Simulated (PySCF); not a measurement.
Gas-phase reaction: Ga2H6 + 2 H + 2 NH2 → 2 GaH3.NH3

Computed with PySCF and rigid-rotor harmonic-oscillator thermochemistry at 1 bar. † marks an energy on the PBE0/def2-TZVP geometry and frequencies; other levels use their own. MP2 and CCSD(T) freeze the core. 6-31G* has spherical d functions here. Open shells (unrestricted): H (multiplicity 2), NH2 (multiplicity 2); the rest are closed-shell singlets. B3LYP is the form with VWN-RPA correlation. Ga: all electrons, no relativistic terms. Adducts (GaH3.NH3) have no counterpoise correction, and HF, PBE, BLYP, B3LYP and PBE0 lack dispersion. Ga2H6, GaH3.NH3: computed as isolated molecules; such fragments, hydroxides, amides, oligomers or adducts are transient or little studied in the gas. MP2 isn't extrapolated to the basis-set limit. CCSD(T) isn't extrapolated to the basis-set limit.

| level | ΔH°(298 K), kJ |
|---|---|
| B3LYP/6-31G* | [?] |
| CCSD(T)/def2-SVP† | -952 |
| HF/def2-TZVP† | -706 |
| M06-2X/def2-TZVP† | [?] |
| MP2/def2-TZVPP† | -967 |
| PBE/def2-TZVP† | [?] |
| PBE0/def2-QZVP† | -928 |
| PBE0/def2-TZVP | -930 |
| ωB97M-V/def2-TZVP† | [?] |

Q: Fill in the missing entries.

A: 
- B3LYP/6-31G*, ΔH°(298 K), kJ: -963
- M06-2X/def2-TZVP†, ΔH°(298 K), kJ: -963
- PBE/def2-TZVP†, ΔH°(298 K), kJ: -934
- ωB97M-V/def2-TZVP†, ΔH°(298 K), kJ: -966
